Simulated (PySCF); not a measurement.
Gas-phase reaction: 2 B(CH₃)₃ + 2 CH₄ + C₂Cl₄ = 2 BHCl₂ + 2 CH₃C(CH₃)₂CH₃

Computed with PySCF and rigid-rotor harmonic-oscillator thermochemistry at 1 bar. † marks an energy on the PBE0/def2-TZVP geometry and frequencies; other levels use their own. 6-31G* has spherical d functions here. All species are closed-shell singlets. B3LYP is the form with VWN-RPA correlation. Methyl groups turn as free rotors in B(CH₃)₃. The harmonic model lacks anharmonicity and excited electronic states, which grow with temperature; levels with a mode under 35 cm⁻¹ are left out. Internal rotation in CH₃C(CH₃)₂CH₃ is treated as a harmonic vibration of one conformer, which makes the entropy rough. Soft modes under 120 cm⁻¹ make the harmonic entropy rough for C₂Cl₄.

| level | ΔE electronic, kJ | ΔH°(298 K), kJ | ΔS°(298 K), J/K | ΔG°(2500 K), kJ |
|---|---|---|---|---|
| B3LYP/6-31G* | -479 | -442 | -202 | 12 |
| B3LYP/def2-TZVP† | -420 | -382 | -201 | 69 |
| BLYP/def2-TZVP† | -383 | -346 | -201 | 105 |
| HF/6-31G* | -533 | -492 | -204 | -26 |
| HF/def2-TZVP† | -489 | -452 | -201 | -1 |
| PBE0/def2-SVP† | -510 | -473 | -201 | -22 |
| PBE0/def2-TZVP | -450 | -412 | -201 | 39 |
| r2SCAN/def2-TZVP† | -444 | -407 | -201 | 44 |
| ωB97M-V/def2-TZVP† | -465 | -428 | -201 | 23 |
ΔH° is lowest at HF/6-31G* and highest at BLYP/def2-TZVP†. No reference value is set beside these.
